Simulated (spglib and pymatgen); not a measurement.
# Gd in R-3m

Space group R-3m, hexagonal axes (No. 166); a = 3.650 Å, b = 3.650 Å, c = 26.707 Å, α = 90.00°, β = 90.00°, γ = 120.00°

```json
[
 {"atom": "Gd", "site": "3a", "symmetry": "-3m", "x": "0.0000", "y": "0.0000", "z": "0.0000"},
 {"atom": "Gd", "site": "6c", "symmetry": "3m", "x": "0.0000", "y": "0.0000", "z": "0.2229"}
]
```

Generate every atomic position in the conventional cell.

9 atoms, in fractional coordinates:

```csv
atom,x,y,z
Gd,0.0000,0.0000,0.0000
Gd,0.3333,0.6667,0.6667
Gd,0.6667,0.3333,0.3333
Gd,0.0000,0.0000,0.2229
Gd,0.0000,0.0000,0.7771
Gd,0.3333,0.6667,0.4438
Gd,0.3333,0.6667,0.8896
Gd,0.6667,0.3333,0.1104
Gd,0.6667,0.3333,0.5562
```

Coordinates from mp-570087 of the Materials Project (computed, not measured). Analysis: spglib and pymatgen, 0.01 Å.
